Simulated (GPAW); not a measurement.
**Collinear magnetic orders of GdSiRu with GPAW**

Wanted: the moments of GdSiRu and the energy of each order that was tried.

Calculated with GPAW 26.7.0; PBE with U = 6 eV on Gd f; plane waves with GPAW's PAW setups, scalar-relativistic.

The experiments to compare with:

For GdRuSi, tetragonal CeFeSi type (earlier literature sample), “Experimental and theoretical investigations on magnetic and related properties of ErRuSi” (2014, arxiv:1411.4391) quotes earlier work: moment (saturation moment) 6.4 μB [Literature value quoted in a comparison table; measurement temperature and field not given].

### Step 1. The structure

Symmetry: P4/nmm, No. 129, tetragonal system. The conventional cell has a = 4.173 Å, b = 4.173 Å, c = 6.586 Å, α = 90.00°, β = 90.00°, γ = 90.00°. Nearest to Gd lie 4 Ru at 2.97 Å and 6 Si at 3.10 to 3.32 Å. Nearest to Si lie 4 Ru at 2.38 Å and 6 Gd at 3.10 to 3.32 Å. Ru has 4 Si at 2.38 Å and 4 Ru at 2.95 Å and 4 Gd at 2.97 Å nearest. Farther neighbours are not listed.

Coordinates:

```cif
data_structure
_symmetry_space_group_name_H-M 'P4/nmm:1'
_symmetry_Int_Tables_number 129
_cell_length_a 4.1730
_cell_length_b 4.1730
_cell_length_c 6.5860
_cell_angle_alpha 90.000
_cell_angle_beta 90.000
_cell_angle_gamma 90.000
_cell_volume 114.69
loop_
_atom_site_label
_atom_site_type_symbol
_atom_site_symmetry_multiplicity
_atom_site_Wyckoff_symbol
_atom_site_fract_x
_atom_site_fract_y
_atom_site_fract_z
_atom_site_occupancy
Gd1 Gd 2 c 0.50000 0.00000 0.67900 1
Si1 Si 2 c 0.50000 0.00000 0.17500 1
Ru1 Ru 2 a 0.00000 0.00000 0.00000 1
```

### Step 2. Order 1, typed as ferro ++

Parallel moments need no larger cell; this start tests for a ferromagnetic state only. A Hubbard term is added for the open shell, at a value in common use.

The input, order1.py:

```python
import json
import numpy as np
from ase import Atoms
from ase.parallel import paropen, parprint
from gpaw import GPAW

atoms = Atoms(['Gd', 'Gd', 'Si', 'Si', 'Ru', 'Ru'],
    cell=[[4.173, 0.0, 0.0],
         [0.0, 4.173, 0.0],
         [0.0, 0.0, 6.586]],
    scaled_positions=[[0.5, 0.0, 0.679],
         [0.0, 0.5, 0.321],
         [0.5, 0.0, 0.175],
         [0.0, 0.5, 0.825],
         [0.0, 0.0, 0.0],
         [0.5, 0.5, 0.0]],
    pbc=True,
    magmoms=[7.0, 7.0, 0.0, 0.0, 0.0, 0.0])
atoms.calc = GPAW(mode={'name': 'pw', 'ecut': 700},
    xc='PBE',
    kpts={'size': (8, 8, 8), 'gamma': True},
    occupations={'name': 'fermi-dirac', 'width': 0.05},
    convergence={'density': 1e-05, 'energy': 1e-05},
    maxiter=200,
    setups={'Gd': ':f,6.0'},
    symmetry={'tolerance': 1e-4},
    txt='order1.txt')
e = atoms.get_potential_energy(force_consistent=True)
res = {'free_energy': e, 'energy_sigma0': atoms.get_potential_energy(), 'fermi_energy': atoms.calc.get_fermi_level()}
res['moments'] = atoms.get_magnetic_moments().tolist()
res['total'] = atoms.get_magnetic_moment()
parprint('site moments (muB):', np.round(res['moments'], 3))
parprint(f"total moment: {res['total']:.3f} muB")
parprint(f'free energy: {e:.6f} eV')
atoms.calc.write('order1.gpw')
n = atoms.calc.get_pseudo_density()
up, down = (atoms.calc.get_pseudo_density(spin=i) for i in (0, 1))
np.savez('grids.npz', density=n, spin=up - down)
with paropen('results.json', 'w') as f:
    json.dump(res, f)
```

Command:

```console
OMP_NUM_THREADS=1 mpirun -n 4 gpaw python order1.py > order1.log
```

The next run changes these lines of the input before it:

```diff
@@ -17,3 +17,3 @@
     pbc=True,
-    magmoms=[7.0, 7.0, 0.0, 0.0, 0.0, 0.0])
+    magmoms=[7.0, -7.0, 0.0, 0.0, 0.0, 0.0])
 atoms.calc = GPAW(mode={'name': 'pw', 'ecut': 700},
@@ -26,3 +26,3 @@
     symmetry={'tolerance': 1e-4},
-    txt='order1.txt')
+    txt='order2.txt')
 e = atoms.get_potential_energy(force_consistent=True)
@@ -34,3 +34,3 @@
 parprint(f'free energy: {e:.6f} eV')
-atoms.calc.write('order1.gpw')
+atoms.calc.write('order2.gpw')
 n = atoms.calc.get_pseudo_density()
```

The input, nospin.py:

```python
import json
import numpy as np
from ase import Atoms
from ase.parallel import paropen, parprint
from gpaw import GPAW

atoms = Atoms(['Gd', 'Gd', 'Si', 'Si', 'Ru', 'Ru'],
    cell=[[4.173, 0.0, 0.0],
         [0.0, 4.173, 0.0],
         [0.0, 0.0, 6.586]],
    scaled_positions=[[0.5, 0.0, 0.679],
         [0.0, 0.5, 0.321],
         [0.5, 0.0, 0.175],
         [0.0, 0.5, 0.825],
         [0.0, 0.0, 0.0],
         [0.5, 0.5, 0.0]],
    pbc=True)
atoms.calc = GPAW(mode={'name': 'pw', 'ecut': 700},
    xc='PBE',
    kpts={'size': (8, 8, 8), 'gamma': True},
    occupations={'name': 'fermi-dirac', 'width': 0.05},
    convergence={'density': 1e-05, 'energy': 1e-05},
    maxiter=200,
    setups={'Gd': ':f,6.0'},
    symmetry={'tolerance': 1e-4},
    txt='nospin.txt')
e = atoms.get_potential_energy(force_consistent=True)
res = {'free_energy': e, 'energy_sigma0': atoms.get_potential_energy(), 'fermi_energy': atoms.calc.get_fermi_level()}
parprint(f'free energy: {e:.6f} eV')
atoms.calc.write('nospin.gpw')
with paropen('results.json', 'w') as f:
    json.dump(res, f)
```

**Question.** What will these runs give for the largest site moment?

The site moments add up to 14.07 μB, near the cell's 15.10 μB; the rest lies between the atoms. The lowest state found is ferromagnetic, reached from the start ferro ++, with moments up to 7.05 μB. The next state costs 38 meV a seeded atom.

| Property | Result |
| --- | --- |
| lowest state found | ferromagnetic (started as ferro ++) |
| largest site moment | 7.05 μB |
| next state | antiferromagnetic, 37.7 meV a seeded atom higher |
| run without spin seeds, over the lowest | 11704 meV a seeded atom |

Under a U a spinless open shell is left with part-filled orbitals, which the U penalises, so its energy is no clean measure of what the moments gain. This is the lowest of 3 finished starts, no proof of the ground state. A measured saturation moment is set beside the cell's net spin moment, without the orbital part, divided by the number of magnetic atoms. The f shell is half filled, so the spin-only picture is fair.

Computed beside measured:

| quantity | measured | PBE with U = 6 eV on Gd f |
| --- | --- | --- |
| moment (Gd) (μB) | 6.4 | 7.55 (+18.0 %) |

Measured values from arxiv:1411.4391 (2014).

Verdict: The moment is off by +18.0 %. No cell relaxation is part of this session.

Measured cost of this study's runs, whether or not they are used above (GPAW, whole script, PBE+U, GdSiRu, 6 atoms, k-mesh 8×8×8, cutoff 700 eV): 3 runs, 2.8 to 6.4 min each, on 4 MPI ranks of Intel Xeon Platinum 8375C at 2.90GHz (Ice Lake), shared host.

[Logs and program files are shortened in this print: banners, set-up blocks, solver, clock and traceback lines can be left out without a mark of their own.]

[Logs are printed without paths, hosts, clocks, repeated set-up lines and the standing remarks that a program may print on its own settings, such as how far it seeks lower states.]

[Hosts, paths, dates, database ids (printed as entryN), source tags and the programs' standing remarks are cut or masked in the printed files.]

[Where a cell is said to come from a database of computed structures, the database is the Materials Project.]
